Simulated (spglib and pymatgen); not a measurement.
The cell below is in an arbitrary setting: basis, origin, orientation and order of atoms are not standard.

```cif
data_H8F6FeN2Na
_chemical_formula_sum 'F6 Fe1 H8 N2 Na1'
_space_group_name_H-M_alt 'P 1'
_space_group_IT_number 1
_cell_length_a 10.53615
_cell_length_b 6.08305
_cell_length_c 10.53615
_cell_angle_alpha 150.000
_cell_angle_beta 33.557
_cell_angle_gamma 125.264
loop_
_space_group_symop_operation_xyz
  'x, y, z'
loop_
_atom_site_label
_atom_site_type_symbol
_atom_site_fract_x
_atom_site_fract_y
_atom_site_fract_z
_atom_site_occupancy
F1 F 0.59871 0.24378 0.78511 1
F2 F 0.04009 0.68516 0.78511 1
F3 F 0.04009 0.24378 0.34373 1
F4 F 0.04009 0.80240 0.34373 1
F5 F 0.59871 0.68516 0.22649 1
F6 F 0.59871 0.12654 0.22649 1
Fe1 Fe 0.81940 0.46447 0.78511 1
H1 H 0.63853 0.92186 0.78511 1
H2 H 0.00027 0.56012 0.06163 1
H3 H 0.63853 0.36882 0.50859 1
H4 H 0.27679 0.00708 0.50859 1
H5 H 0.00027 0.28360 0.78511 1
H6 H 0.36201 0.92186 0.06163 1
H7 H 0.00027 0.00708 0.78511 1
H8 H 0.63853 0.64534 0.78511 1
N1 N 0.06940 0.21447 0.78511 1
N2 N 0.56940 0.71447 0.78511 1
Na1 Na 0.31940 0.96447 0.78511 1
```

Determine the space group and list the independent atoms.

Cubic, point group m-3m, Pearson symbol cF72; the primitive cell holds 18 atoms. Sites, in one of the equivalent choices of origin:

Space group Fm-3m (No. 225); a = b = c = 8.6027 Å, α = β = γ = 90.00°

| atom | site | symmetry | x | y | z |
|---|---|---|---|---|---|
| Na | 4b | m-3m | 0.5000 | 0.5000 | 0.5000 |
| Fe | 4a | m-3m | 0.0000 | 0.0000 | 0.0000 |
| H | 32f | .3m | 0.1809 | 0.1809 | 0.1809 |
| N | 8c | -43m | 0.2500 | 0.2500 | 0.2500 |
| F | 24e | 4m.m | 0.0000 | 0.0000 | 0.2207 |

The structure is the DFT-relaxed one (GGA, GGA+U or r2SCAN) of Materials Project entry mp-1105542. Worked out with spglib and pymatgen to 0.01 Å.
